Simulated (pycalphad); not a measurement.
All values are pycalphad results on the COST 507 light-alloy database (1999) (1 atm), not direct measurements. The database dates from 1999; later assessments differ in places, in temperatures and in the compounds included. Diffusion is slow at the low end, where real alloys seldom reach equilibrium.

Molar enthalpy of Fe-45.6Ti (at.%) in equilibrium (SER reference):

```tsv
T (°C)	H (kJ/mol)	phases
1877	68.65	liquid
1777	64.04	liquid
1677	59.43	liquid
1577	54.82	liquid
1477	50.27	liquid
1427	48.07	liquid
1377	45.92	liquid
1277	17.84	FETI + LAVES_C14
1227	16.09	FETI + LAVES_C14
1177	14.36	FETI + LAVES_C14
1077	10.96	FETI + LAVES_C14
977	7.63	FETI + LAVES_C14
877	4.38	FETI + LAVES_C14
777	1.21	FETI + LAVES_C14
677	-1.88	FETI + LAVES_C14
577	-4.90	FETI + LAVES_C14
477	-7.84	FETI + LAVES_C14
377	-10.69	FETI + LAVES_C14
277	-13.45	FETI + LAVES_C14
```

Cooling from 1377 °C to 1277 °C, across the freezing range, releases 28.1 kJ/mol, or 538 J/g. The slope is 43 J/(mol K) in the liquid and 35 J/(mol K) just below the solidus, where it includes any heat of precipitation. Liquidus 1374 °C, solidus 1320 °C. Changes were sought between steps of 50 K, so a narrower field can be missed.

Database names, with the compositions (at.%) that they take in these runs: LAVES_C14: Fe 63-66 Ti 34-37; FETI: Fe 50 Ti 50.
